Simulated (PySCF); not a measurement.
Gas-phase reaction: CH3SiH3 + CH3SiH ⇌ 2 CH3SiH2

Method: PySCF energies plus ideal-gas RRHO corrections (1 bar). † marks an energy on the PBE0/def2-TZVP geometry and frequencies; other levels use their own. CCSD(T) freezes the core. 6-31G* has spherical d functions here. Open shells (unrestricted): CH3SiH2 (multiplicity 2); the rest are closed-shell singlets. CH3SiH, CH3SiH2: computed as isolated molecules; such fragments, hydroxides, amides, oligomers or adducts are transient or little studied in the gas. CCSD(T) isn't extrapolated to the basis-set limit; its ΔH°(298 K) is 95.0 kJ in def2-SVP and 100.7 kJ in def2-TZVPP. The harmonic model lacks anharmonicity and excited electronic states, which grow with temperature; levels with a mode under 35 cm⁻¹ are left out. Internal rotation in CH3SiH3, CH3SiH, CH3SiH2 is treated as a harmonic vibration of one conformer, which makes the entropy rough.

ΔH° and ΔS° at 298 K: CCSD(T)/def2-SVP† 95 kJ, 19 J/K; HF/6-31G* 40 kJ, 21 J/K; HF/def2-TZVP† 33 kJ, 19 J/K.

With the heat capacities included, give log10 K (1 bar) at 800, 1400, 1800, 2000, 2500 K from CCSD(T)/def2-SVP†, HF/6-31G*, HF/def2-TZVP†.


| T (K) | CCSD(T)/def2-SVP† | HF/6-31G* | HF/def2-TZVP† |
|---|---|---|---|
| 800 | -5.2 | -1.5 | -1.1 |
| 1400 | -2.5 | -0.3 | -0.2 |
| 1800 | -1.7 | 0.0 | 0.1 |
| 2000 | -1.4 | 0.1 | 0.2 |
| 2500 | -0.9 | 0.3 | 0.4 |
